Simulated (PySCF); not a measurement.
Gas-phase reaction: SiH + SiCl = SiHCl + Si

Energies from PySCF, thermal terms from the rigid-rotor harmonic-oscillator model, ideal gas at 1 bar. † marks an energy on the PBE0/def2-TZVP geometry and frequencies; other levels use their own. 6-31G* has spherical d functions here. Open shells (unrestricted): SiH (multiplicity 2), SiCl (multiplicity 2), Si (multiplicity 3); the rest are closed-shell singlets. Spin-orbit splitting is ignored; it lowers the true energy and changes the entropy of SiH, SiCl, Si. B3LYP is the form with VWN-RPA correlation. SiHCl: computed as isolated molecules; such fragments, hydroxides, amides, oligomers or adducts are transient or little studied in the gas.

HF/6-31G* gives ΔH°(298 K) = -16 kJ.

Question: What do HF/def2-TZVP†, B3LYP/def2-TZVP†, PBE/def2-TZVP† give?

Answer: HF/def2-TZVP†: -10 kJ; B3LYP/def2-TZVP†: 3 kJ; PBE/def2-TZVP†: 2 kJ. For scale, ΔH°(298 K) is -16 kJ at this level, -8 kJ at ωB97M-V/def2-TZVP†, and runs from -20 to 6 kJ over the 20 levels computed († marks an energy on the PBE0/def2-TZVP geometry).
